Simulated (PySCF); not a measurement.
Computed shifts of a molecule C3H4N2, KT2/pcSseg-1 (PySCF), GIAO, gas phase, equivalent atoms averaged, in ppm (number of nuclei): ¹³C: 127.1 (1), 126.3 (1), 110.3 (1). ¹⁵N: 282.4 (1), 172.9 (1). ¹H: 8.30 (1), 7.50 (1), 7.37 (1), 7.12 (1). References: ¹³C against TMS (σ = 185.1 ppm); ¹⁵N against NH3 (σ = 266.2 ppm); ¹H against TMS (σ = 31.47 ppm), references at their B3LYP-D3(BJ)/def2-TZVP geometries, non-relativistic. Geometry: PBE0-D3(BJ)/def2-SVP. Other conformers were not sampled.

Which structure fits?
(A) C/N=C\C#N
(B) C/C=N/C#N
(C) C1=NCN=C1
(D) c1c[nH]cn1

D, c1c[nH]cn1
